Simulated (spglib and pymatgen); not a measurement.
A powder of Ca(Cu$_{2}$As)$_{2}$ is trigonal.

Simulated powder pattern, Cu Kα, λ = 1.54184 Å (kinematic, ideal powder, no thermal factors, no anomalous dispersion; the 18 strongest lines at most, above 1 %, up to 2θ = 90°):

```tsv
2θ (°)	I/Imax (%)
11.72	67
23.56	10
29.59	8.4
37.52	73
40.67	10
43.96	100
45.65	14
47.54	43
50.47	7.8
57.84	4.4
59.13	18
66.74	15
67.26	6.9
71.70	7.5
76.25	5.3
76.53	15
80.82	15
83.41	15
```

Task: Index the lines and give the lattice centring and cell parameters.

Result: Centring R, a = 4.1196 Å, b = 4.1196 Å, c = 22.6604 Å, α = 90.00°, β = 90.00°, γ = 120.00°. Lines: 11.72° (0003), 23.56° (0006), 29.59° (1 0 -1 4), 37.52° (1 0 -1 7), 40.67° (0 1 -1 8), 43.96° (1 1 -2 0), 45.65° (1 1 -2 3), 47.54° (1 0 -1 10), 50.47° (1 1 -2 6), 57.84° (1 1 -2 9), 59.13° (0 2 -2 7), 66.74° (0 2 -2 10), 67.26° (1 1 -2 12), 71.70° (1 0 -1 16), 76.25° (0 1 -1 17), 76.53° (2 1 -3 7), 80.82° (3 0 -3 0), 83.41° (2 1 -3 10). The structure behind the pattern has space group R-3m, hexagonal axes (No. 166); the lines alone need not fix it.

Coordinates from mp-28006 of the Materials Project (computed, not measured). (spglib and pymatgen; tolerance 0.01 Å.)
